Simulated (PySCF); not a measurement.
Gas-phase reaction: 2 GaH(CH3)2 + Ga2H6 ⇌ 4 CH4 + 4 GaH

Computed with PySCF and rigid-rotor harmonic-oscillator thermochemistry at 1 bar. † marks an energy on the PBE0/def2-TZVP geometry and frequencies; other levels use their own. MP2 and CCSD(T) freeze the core. 6-31G* has spherical d functions here. All species are closed-shell singlets. B3LYP is the form with VWN-RPA correlation. Ga: all electrons, no relativistic terms. GaH(CH3)2, Ga2H6, GaH: computed as isolated molecules; such fragments, hydroxides, amides, oligomers or adducts are transient or little studied in the gas. MP2 isn't extrapolated to the basis-set limit. CCSD(T) isn't extrapolated to the basis-set limit.

```tsv
level	ΔH°(298 K), kJ
B3LYP/6-31G*	___
CCSD(T)/def2-TZVPP†	367
HF/def2-TZVP†	179
M06-2X/def2-TZVP†	___
MP2/def2-TZVPP†	432
PBE/def2-SVP	320
PBE0/def2-TZVP	338
r2SCAN/def2-TZVP†	___
ωB97X-V/def2-TZVP†	___
```

### Question
Fill in the missing entries.

### Answer

- B3LYP/6-31G*, ΔH°(298 K), kJ: 160
- M06-2X/def2-TZVP†, ΔH°(298 K), kJ: 324
- r2SCAN/def2-TZVP†, ΔH°(298 K), kJ: 398
- ωB97X-V/def2-TZVP†, ΔH°(298 K), kJ: 368
